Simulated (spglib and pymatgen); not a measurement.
CsPr(PO3)4 in P2₁

Space group P2₁ (No. 4); a = 7.174 Å, b = 9.227 Å, c = 8.818 Å, α = γ = 90.00°, β = 99.46°

```tsv
atom	site	symmetry	x	y	z
Cs	2a	1	0.3298	0.1679	0.8254
Pr	2a	1	0.2016	0.0044	0.3024
P	2a	1	0.6455	0.1308	0.5436
P	2a	1	0.0602	0.3959	0.3742
P	2a	1	0.6935	0.0770	0.2269
P	2a	1	0.9162	0.2784	0.0703
O	2a	1	0.1523	0.2531	0.4059
O	2a	1	0.2097	0.5203	0.3618
O	2a	1	0.7250	0.1612	0.3878
O	2a	1	0.4601	0.0573	0.5094
O	2a	1	0.4926	0.0333	0.1832
O	2a	1	0.9549	0.4020	0.1985
O	2a	1	0.0746	0.1731	0.0896
O	2a	1	0.1426	0.8510	0.0778
O	2a	1	0.0767	0.9495	0.5307
O	2a	1	0.7271	0.2047	0.1126
O	2a	1	0.3406	0.7668	0.3673
O	2a	1	0.1552	0.4667	0.7678
```

Question: Generate every atomic position in the conventional cell.

Answer: 36 atoms, in fractional coordinates:

```tsv
atom	x	y	z
Cs	0.3298	0.1679	0.8254
Cs	0.6702	0.6679	0.1746
Pr	0.2016	0.0044	0.3024
Pr	0.7984	0.5044	0.6976
P	0.3545	0.6308	0.4564
P	0.6455	0.1308	0.5436
P	0.0602	0.3959	0.3742
P	0.9398	0.8959	0.6258
P	0.3065	0.5770	0.7731
P	0.6935	0.0770	0.2269
P	0.0838	0.7784	0.9297
P	0.9162	0.2784	0.0703
O	0.1523	0.2531	0.4059
O	0.8477	0.7531	0.5941
O	0.2097	0.5203	0.3618
O	0.7903	0.0203	0.6382
O	0.2750	0.6612	0.6122
O	0.7250	0.1612	0.3878
O	0.4601	0.0573	0.5094
O	0.5399	0.5573	0.4906
O	0.4926	0.0333	0.1832
O	0.5074	0.5333	0.8168
O	0.0451	0.9020	0.8015
O	0.9549	0.4020	0.1985
O	0.0746	0.1731	0.0896
O	0.9254	0.6731	0.9104
O	0.1426	0.8510	0.0778
O	0.8574	0.3510	0.9222
O	0.0767	0.9495	0.5307
O	0.9233	0.4495	0.4693
O	0.2729	0.7047	0.8874
O	0.7271	0.2047	0.1126
O	0.3406	0.7668	0.3673
O	0.6594	0.2668	0.6327
O	0.1552	0.4667	0.7678
O	0.8448	0.9667	0.2322
```

The structure is the DFT-relaxed one (GGA, GGA+U or r2SCAN) of Materials Project entry mp-17770. (spglib and pymatgen; tolerance 0.01 Å.)
